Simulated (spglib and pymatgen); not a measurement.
This cell was written in a non-standard basis with a shifted origin.

```
GdCoC2
1.0
    0.00000     2.24189    -3.00195
    3.64299     0.00000     6.00390
    3.64299     2.24189    -3.00195
C Co Gd
2 1 1
Direct
  0.49111   0.96665   0.76758
  0.57143   0.66009   0.07414
  0.72314   0.50524   0.22899
  0.83874   0.12084   0.11339
```

Task: Reduce this cell to its standard setting and name the space group.

Result: Orthorhombic, point group mm2, Pearson symbol oS8; the primitive cell holds 4 atoms. Sites, in one of the equivalent choices of origin:

Space group Amm2 (No. 38); a = 3.643 Å, b = 4.484 Å, c = 6.004 Å, α = 90.00°, β = 90.00°, γ = 90.00°

| atom | site | symmetry | x | y | z |
|---|---|---|---|---|---|
| Gd | 2a | mm2 | 0.0000 | 0.0000 | 0.0039 |
| Co | 2b | mm2 | 0.5000 | 0.5000 | 0.8883 |
| C | 4e | m.. | 0.5000 | 0.3467 | 0.1964 |

Coordinates from mp-1018146 of the Materials Project (computed, not measured). Worked out with spglib and pymatgen to 0.01 Å.
